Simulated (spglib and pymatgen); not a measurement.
Simulated powder pattern, Cu Kα1, λ = 1.54056 Å (kinematic, ideal powder, no thermal factors, no anomalous dispersion; the 14 strongest lines at most, above 1 %, up to 2θ = 90°):

| 2θ (°) | I/Imax (%) |
|---|---|
| 11.24 | 15 |
| 28.54 | 56 |
| 32.17 | 65 |
| 34.18 | 100 |
| 37.32 | 29 |
| 47.65 | 12 |
| 55.16 | 19 |
| 57.36 | 58 |
| 58.66 | 14 |
| 68.49 | 13 |
| 70.45 | 10.0 |
| 85.48 | 11 |
| 86.59 | 17 |
| 88.42 | 16 |

Q: Pick the candidate that matches the pattern.
A) Tb4MgIr, F-43m (No. 216), a = b = c = 13.7436 Å, α = β = γ = 90.00°
B) Tb6NiBr10, P-1 (No. 2), a = 7.2855 Å, b = 9.0912 Å, c = 9.1145 Å, α = 108.41°, β = 97.13°, γ = 105.78°
C) Tb6GaNi2, Immm (No. 71), a = 9.3155 Å, b = 9.5709 Å, c = 10.0040 Å, α = β = γ = 90.00°
D) Tb4MgNi, F-43m (No. 216), a = b = c = 13.6191 Å, α = β = γ = 90.00°

A: D, Tb4MgNi, F-43m (No. 216), a = b = c = 13.6191 Å, α = β = γ = 90.00°

Other candidates: Tb6GaNi2, DFT-relaxed, Materials Project mp-1188114; Tb4MgIr, DFT-relaxed, Materials Project mp-567351; Tb6NiBr10, DFT-relaxed, Materials Project mp-1189005.

The structure is the DFT-relaxed one (GGA, GGA+U or r2SCAN) of Materials Project entry mp-1208458. By spglib and pymatgen, symprec 0.01 Å.
